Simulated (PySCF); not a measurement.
A series of substituents X on one scaffold: allenyl-X. All species are isolated molecules in the gas phase. One relaxed conformer stands for each flexible species; it need not be the lowest. Strings in code marks are SMILES.

These are PySCF with ωB97X-D3(BJ)/def2-TZVP // PBE0-D3(BJ)/def2-TZVP values and carry that method's errors. All candidates: neutral, multiplicity 1. Excitations are Tamm–Dancoff values on a coarser integration grid. The basis has no diffuse functions, so Rydberg states are missing or too high.

The HOMO–LUMO gap is 8.39 eV and the T1 excitation (TDA) is 1.96 eV. The brightest of the four lowest singlets (TDA) is 5.32 eV.

**Question.** Identify which member has these values.
(A) `C=C=CC#N`
(B) `C=C=CC=S`
(C) `[C-]#[N+]C=C=C`
(D) `BC=C=C`

**Answer.** B, `C=C=CC=S`. The others give `[C-]#[N+]C=C=C`: 11.31 eV, 4.23 eV, 6.95 eV; `BC=C=C`: 10.47 eV, 4.05 eV, 6.28 eV; `C=C=CC#N`: 11.28 eV, 4.19 eV, 6.86 eV
